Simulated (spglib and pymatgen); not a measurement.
## Tb2O3: a form to analyse

Space group Ia-3 (No. 206); a = 10.665 Å, b = 10.665 Å, c = 10.665 Å, α = 90.00°, β = 90.00°, γ = 90.00°

```json
[
 {"atom": "Tb", "site": "24d", "symmetry": "2..", "x": "0.0000", "y": "0.2500", "z": "0.4682"},
 {"atom": "Tb", "site": "8b", "symmetry": ".-3.", "x": "0.2500", "y": "0.2500", "z": "0.2500"},
 {"atom": "O", "site": "48e", "symmetry": "1", "x": "0.1087", "y": "0.3490", "z": "0.1209"}
]
```

### Question
Treat the ions as point charges Tb +3, O -2: what are the Madelung potentials and the lattice sum per formula unit?

### Answer
Ewald energy -157.48 eV per Tb2O3 (-15195 kJ/mol). Potentials: Tb (24d) -30.71 V, Tb (8b) -30.68 V, O (48e) 21.79 V (zero of potential: the cell average). This is the point-charge term alone, without repulsion, polarisation or covalency.

Coordinates from mp-1056 of the Materials Project (computed, not measured). By spglib and pymatgen, symprec 0.01 Å.
